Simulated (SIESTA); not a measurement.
SIESTA 5.4.2, DFT, PBE, numerical atomic orbitals DZP, PseudoDojo PBE standard norm-conserving (rewritten from UPF to PSML): CaAlSiH, atoms displaced (from the phase in space group 156, mp-568177), 4 atoms. Basis and mesh were picked for this test and aren't claimed converged.

- cell = 4.14, 4.14, 4.70 Å; 90, 90, 120°
- distance to the nearest atom = 1.73 to 2.42 Å
- task = scf
- k mesh = 6×6×4
- PAO.BasisSize = DZP
- PAO.EnergyShift = 0.01 Ry
- ElectronicTemperature = 300 K
- MaxSCFIterations = 200
- SCF.Mixer.Method = Pulay
- SCF.Mixer.Weight = 0.25
- SCF.Mixer.History = 6
- SCF.DM.Tolerance = 0.0001
- Diag.ParallelOverK = true
- SolutionMethod = diagon (default)
- Diag.Algorithm = Divide-and-Conquer (default)
- SCF.Mix = Hamiltonian (default)
- SCF.H.Tolerance = 0.001 eV (default)
- SCF.Mixer.Variant = stable (default)
- k-points (reference run) = 89
- basis orbitals (reference run) = 40
- electrons (reference run) = 18
- real-space mesh (reference run) = 72×72×90

```xyz
4
Lattice="4.1433 0.0000 0.0000 -2.0716 3.5882 0.0000 0.0000 0.0000 4.6982" Properties=species:S:1:pos:R:3 pbc="T T T"
H      2.1382     1.2070     0.3920
Al     2.0466     1.1737     2.1179
Si    -0.0374     2.4244     2.6186
Ca     0.0622     0.0034     4.6975
```

Differences are taken against the run with MeshCutoff = 1000 Ry; no run here is proven converged. Single runs; times are not shown.

Settings tried, all else as in the reference:
- MeshCutoff = 400 Ry
- MeshCutoff = 600 Ry
- MeshCutoff = 300 Ry
- MeshCutoff = 100 Ry
- MeshCutoff = 150 Ry

Problem. Which of these stay within 1.0 meV/atom in energy, 10 meV/Å in forces (largest component), 0.050 GPa in pressure of the reference run?

Solution. Within it: MeshCutoff = 600 Ry; MeshCutoff = 300 Ry; MeshCutoff = 400 Ry; MeshCutoff = 150 Ry. At the edge, too close to call: MeshCutoff = 100 Ry. No setting lies outside.

```tsv
setting	mesh	energy against the reference	difference in forces (largest component)	difference in pressure
the reference	72×72×90	—	—	—
MeshCutoff = 600 Ry	54×54×72	−0.014 meV/atom	0.50 meV/Å	under 0.001 GPa
MeshCutoff = 300 Ry	40×40×50	−0.038 meV/atom	0.86 meV/Å	0.0023 GPa
MeshCutoff = 400 Ry	48×48×60	−0.021 meV/atom	0.58 meV/Å	0.0051 GPa
MeshCutoff = 150 Ry	30×30×36	−0.19 meV/atom	2.7 meV/Å	under 0.001 GPa
MeshCutoff = 100 Ry	24×24×30	−1.0 meV/atom	9.0 meV/Å	0.016 GPa
```

Total energies are compared here; the mesh comes in steps, so neighbouring cutoffs can share one. The tolerance is a choice made for this comparison.
